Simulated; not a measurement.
Input for C2H11FSi3, SMILES F[C@@H]([SiH3])[SiH2]C[SiH3], PBE-D3(BJ)/def2-SVP.

Input for the program:
```yaml
crystal:
  periodic: [false, false, false]
  atoms:
    - {symbol: F, position_ang: [-2.06255830, 1.89091988, -0.00287688]}
    - {symbol: C, position_ang: [-1.50797669, 0.61925076, 0.27239916]}
    - {symbol: Si, position_ang: [-2.36595992, -0.63797388, -0.87189995]}
    - {symbol: Si, position_ang: [0.38524801, 0.76659690, 0.09231722]}
    - {symbol: C, position_ang: [1.21265196, -0.87624726, 0.50923429]}
    - {symbol: Si, position_ang: [3.10095619, -0.87695843, 0.43884198]}
    - {symbol: H, position_ang: [-1.74711614, 0.36379614, 1.32295739]}
    - {symbol: H, position_ang: [-2.02740295, -0.33523043, -2.29029489]}
    - {symbol: H, position_ang: [-3.84153685, -0.56453862, -0.68459002]}
    - {symbol: H, position_ang: [-1.88624788, -2.01077083, -0.53314384]}
    - {symbol: H, position_ang: [0.85979794, 1.84267772, 1.00860831]}
    - {symbol: H, position_ang: [0.69332455, 1.16074193, -1.31165229]}
    - {symbol: H, position_ang: [0.84117222, -1.65041566, -0.18475256]}
    - {symbol: H, position_ang: [0.90362727, -1.18498387, 1.52374063]}
    - {symbol: H, position_ang: [3.56381030, -0.49854201, -0.92826860]}
    - {symbol: H, position_ang: [3.65211128, 0.10696892, 1.41579520]}
    - {symbol: H, position_ang: [3.64001354, -2.22930755, 0.76806266]}
basis:
  gaussian:
    orbitals: def2-SVP
hamiltonian:
  xc: pbe
  dispersion: d3bj
relax: {f_tol: 0.002, max_steps: 200}
```

It prints:

```
WARN dft: RAYON_NUM_THREADS=2 ignored (pool sized by the plan → 2); use --threads N
Functional definition: PBE
integrals: 0.11 GiB planned
1690 factors; their error is unknown
mean field: 0.55 GiB planned
mean field evaluation 1: about -28563.7577 eV, gradient 6.1e1 eV
mean field evaluation 2: about -28550.2866 eV, gradient 8.7e1 eV
mean field evaluation 4: about -28573.1036 eV, gradient 6.6e0 eV
mean field evaluation 8: about -28573.1794 eV, gradient 1.6e-1 eV
mean field evaluation 16: about -28573.0523 eV, gradient 2.3e-4 eV
mean field -28573.05231446 eV, -1050.0403050459 hartree, gradient 1.3e-5 eV, S^2 0.000000; 0 other end points of the search recorded, 0 dependent functions left out
the calculation of the forces begins
reference -28573.05236110 eV, -1050.0403067601 hartree; 37, 37 occupied and 114, 114 virtual orbitals, 1690 factors
relax step   1: F+E_penalty+E_count = -28573.48685629 eV  Δ(F+E_penalty+E_count) = +0.000e0 eV  max|allowed force component| = 2.755e-1 eV/Å  Δτ_max = 0.0000 Å  (29 SCF iters, accepted)
these checks for a lower state are left out or cut short: starts, cluster_reference, orbital_swaps, neighbouring_geometries, increment
integrals: 0.11 GiB planned
1690 factors; their error is unknown
mean field: 0.55 GiB planned
mean field -28573.07034706 eV, -1050.0409677319 hartree, gradient 8.4e-6 eV, S^2 0.000000; 0 other end points of the search recorded, 0 dependent functions left out
the calculation of the forces begins
reference -28573.07039378 eV, -1050.0409694486 hartree; 37, 37 occupied and 114, 114 virtual orbitals, 1690 factors
relax step   2: F+E_penalty+E_count = -28573.50372177 eV  Δ(F+E_penalty+E_count) = -1.687e-2 eV  max|allowed force component| = 7.996e-2 eV/Å  Δτ_max = 0.0132 Å  (32 SCF iters, accepted)
these checks for a lower state are left out or cut short: starts, cluster_reference, orbital_swaps, neighbouring_geometries, increment
integrals: 0.11 GiB planned
1690 factors; their error is unknown
mean field: 0.55 GiB planned
mean field evaluation 32: about -28573.0727 eV, gradient 8.5e-6 eV
mean field -28573.07268145 eV, -1050.0410535189 hartree, gradient 8.5e-6 eV, S^2 0.000000; 0 other end points of the search recorded, 0 dependent functions left out
the calculation of the forces begins
reference -28573.07272822 eV, -1050.0410552378 hartree; 37, 37 occupied and 114, 114 virtual orbitals, 1690 factors
relax step   3: F+E_penalty+E_count = -28573.50526739 eV  Δ(F+E_penalty+E_count) = -1.546e-3 eV  max|allowed force component| = 1.822e-2 eV/Å  Δτ_max = 0.0137 Å  (32 SCF iters, accepted)
these checks for a lower state are left out or cut short: starts, cluster_reference, orbital_swaps, neighbouring_geometries, increment
integrals: 0.11 GiB planned
1690 factors; their error is unknown
mean field: 0.55 GiB planned
mean field -28573.07270833 eV, -1050.0410545067 hartree, gradient 1.3e-5 eV, S^2 0.000000; 0 other end points of the search recorded, 0 dependent functions left out
the calculation of the forces begins
reference -28573.07275508 eV, -1050.0410562249 hartree; 37, 37 occupied and 114, 114 virtual orbitals, 1690 factors
relax step   4: F+E_penalty+E_count = -28573.50537514 eV  Δ(F+E_penalty+E_count) = -1.078e-4 eV  max|allowed force component| = 1.021e-2 eV/Å  Δτ_max = 0.0037 Å  (23 SCF iters, accepted)
these checks for a lower state are left out or cut short: starts, cluster_reference, orbital_swaps, neighbouring_geometries, increment
integrals: 0.11 GiB planned
1690 factors; their error is unknown
mean field: 0.55 GiB planned
mean field -28573.07272685 eV, -1050.0410551874 hartree, gradient 8.5e-6 eV, S^2 0.000000; 0 other end points of the search recorded, 0 dependent functions left out
the calculation of the forces begins
reference -28573.07277361 eV, -1050.0410569057 hartree; 37, 37 occupied and 114, 114 virtual orbitals, 1690 factors
relax step   5: F+E_penalty+E_count = -28573.50545399 eV  Δ(F+E_penalty+E_count) = -7.884e-5 eV  max|allowed force component| = 4.887e-3 eV/Å  Δτ_max = 0.0132 Å  (32 SCF iters, accepted)
these checks for a lower state are left out or cut short: starts, cluster_reference, orbital_swaps, neighbouring_geometries, increment
integrals: 0.11 GiB planned
1690 factors; their error is unknown
mean field: 0.55 GiB planned
mean field -28573.07268884 eV, -1050.0410537904 hartree, gradient 1.3e-5 eV, S^2 0.000000; 0 other end points of the search recorded, 0 dependent functions left out
the calculation of the forces begins
reference -28573.07273560 eV, -1050.0410555089 hartree; 37, 37 occupied and 114, 114 virtual orbitals, 1690 factors
relax step   6: F+E_penalty+E_count = -28573.50547568 eV  Δ(F+E_penalty+E_count) = -2.169e-5 eV  max|allowed force component| = 4.286e-3 eV/Å  Δτ_max = 0.0046 Å  (23 SCF iters, accepted)
these checks for a lower state are left out or cut short: starts, cluster_reference, orbital_swaps, neighbouring_geometries, increment
integrals: 0.11 GiB planned
1690 factors; their error is unknown
mean field: 0.55 GiB planned
mean field -28573.07270370 eV, -1050.0410543367 hartree, gradient 1.8e-5 eV, S^2 0.000000; 0 other end points of the search recorded, 0 dependent functions left out
the calculation of the forces begins
reference -28573.07275046 eV, -1050.0410560551 hartree; 37, 37 occupied and 114, 114 virtual orbitals, 1690 factors
relax step   7: F+E_penalty+E_count = -28573.50548124 eV  Δ(F+E_penalty+E_count) = -5.564e-6 eV  max|allowed force component| = 2.283e-3 eV/Å  Δτ_max = 0.0019 Å  (22 SCF iters, accepted)
these checks for a lower state are left out or cut short: starts, cluster_reference, orbital_swaps, neighbouring_geometries, increment
integrals: 0.11 GiB planned
1690 factors; their error is unknown
mean field: 0.55 GiB planned
mean field evaluation 64: about -28573.0727 eV, gradient 1.4e-5 eV
mean field -28573.07273573 eV, -1050.0410555136 hartree, gradient 1.4e-5 eV, S^2 0.000000; 0 other end points of the search recorded, 0 dependent functions left out
the calculation of the forces begins
reference -28573.07278249 eV, -1050.0410572322 hartree; 37, 37 occupied and 114, 114 virtual orbitals, 1690 factors
relax step   8: F+E_penalty+E_count = -28573.50548343 eV  Δ(F+E_penalty+E_count) = -2.189e-6 eV  max|allowed force component| = 1.008e-3 eV/Å  Δτ_max = 0.0021 Å  (22 SCF iters, accepted)
integrals: 0.11 GiB planned
1690 factors; their error is unknown
mean field: 0.55 GiB planned
mean field -28573.07273573 eV, -1050.0410555136 hartree, gradient 1.4e-5 eV, S^2 0.000000; 1 other end points of the search recorded, 0 dependent functions left out
the calculation of the forces begins
reference -28573.07278249 eV, -1050.0410572322 hartree; 37, 37 occupied and 114, 114 virtual orbitals, 1690 factors
Total energy: -28573.50553020 eV, -1050.0569604170 hartree
Atom 0 at    -2.061645     1.907938     0.004063 Å, force     0.000029     0.000639    -0.000302 eV/Å
Atom 1 at    -1.518605     0.628313     0.279710 Å, force     0.000366    -0.001008     0.000787 eV/Å
Atom 2 at    -2.373629    -0.629355    -0.878419 Å, force    -0.000259    -0.000360    -0.000199 eV/Å
Atom 3 at     0.384531     0.751775     0.094159 Å, force    -0.000068     0.000458     0.000172 eV/Å
Atom 4 at     1.213249    -0.895378     0.521033 Å, force    -0.000637    -0.000825     0.000028 eV/Å
Atom 5 at     3.106881    -0.870839     0.438260 Å, force    -0.000114    -0.000085    -0.000147 eV/Å
Atom 6 at    -1.760634     0.363357     1.336995 Å, force     0.000005    -0.000008    -0.000022 eV/Å
Atom 7 at    -2.025389    -0.316398    -2.305924 Å, force    -0.000105     0.000070    -0.000086 eV/Å
Atom 8 at    -3.863772    -0.556068    -0.700276 Å, force     0.000145     0.000269    -0.000003 eV/Å
Atom 9 at    -1.896413    -2.018604    -0.543583 Å, force     0.000208     0.000158    -0.000049 eV/Å
Atom 10 at     0.873154     1.842777     1.007907 Å, force    -0.000335    -0.000100    -0.000119 eV/Å
Atom 11 at     0.692671     1.139689    -1.325901 Å, force    -0.000038     0.000111    -0.000094 eV/Å
Atom 12 at     0.841808    -1.680646    -0.172493 Å, force     0.000369     0.000242    -0.000186 eV/Å
Atom 13 at     0.910260    -1.200414     1.546402 Å, force     0.000242     0.000414     0.000119 eV/Å
Atom 14 at     3.560638    -0.489809    -0.945107 Å, force     0.000136    -0.000124     0.000048 eV/Å
Atom 15 at     3.655995     0.134188     1.414552 Å, force     0.000148     0.000020    -0.000142 eV/Å
Atom 16 at     3.674814    -2.224541     0.773099 Å, force    -0.000093     0.000130     0.000196 eV/Å
Dipole moment:     0.018889    -0.349653     0.158782 e Å
```

The calculation finished and met its thresholds.

Cost: around 40 core-seconds (rough).
